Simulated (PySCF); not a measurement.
Gas-phase reaction: 6 H₂BNH₂ ⇌ borazine + 3 NH₃ + 3 BH₃

Energies from PySCF (xtb for GFN2), thermal terms from the rigid-rotor harmonic-oscillator model, ideal gas at 1 bar. † marks an energy on the PBE0/def2-TZVP geometry and frequencies; other levels use their own. CCSD(T) freezes the core. All species are closed-shell singlets. B3LYP is the form with VWN-RPA correlation. H₂BNH₂: computed as isolated molecules; such fragments, hydroxides, amides, oligomers or adducts are transient or little studied in the gas. CCSD(T) isn't extrapolated to the basis-set limit. The harmonic model lacks anharmonicity and excited electronic states, which grow with temperature; levels with a mode under 35 cm⁻¹ are left out.

ΔH° and ΔS° at 298 K: B3LYP/def2-TZVP† 206 kJ, 60 J/K; BLYP/def2-TZVP† 220 kJ, 60 J/K; CCSD(T)/def2-SVP† 209 kJ, 60 J/K; GFN2-xTB 148 kJ, 60 J/K; HF/def2-TZVP† 141 kJ, 60 J/K.

**Question.** With the heat capacities included, give log10 K (1 bar) at 1000, 1200, 1600, 2000, 2500 K from B3LYP/def2-TZVP†, BLYP/def2-TZVP†, CCSD(T)/def2-SVP†, GFN2-xTB, HF/def2-TZVP†.

**Answer.** 
```
T (K)  B3LYP/def2-TZVP†  BLYP/def2-TZVP†  CCSD(T)/def2-SVP†  GFN2-xTB  HF/def2-TZVP†
-----  ----------------  ---------------  -----------------  --------  -------------
1000               -7.4             -8.1               -7.5      -4.5           -4.0
1200               -5.6             -6.2               -5.7      -3.2           -2.8
1600               -3.5             -3.9               -3.5      -1.7           -1.3
2000               -2.2             -2.5               -2.2      -0.8           -0.5
2500               -1.2             -1.5               -1.2      -0.2            0.2
```
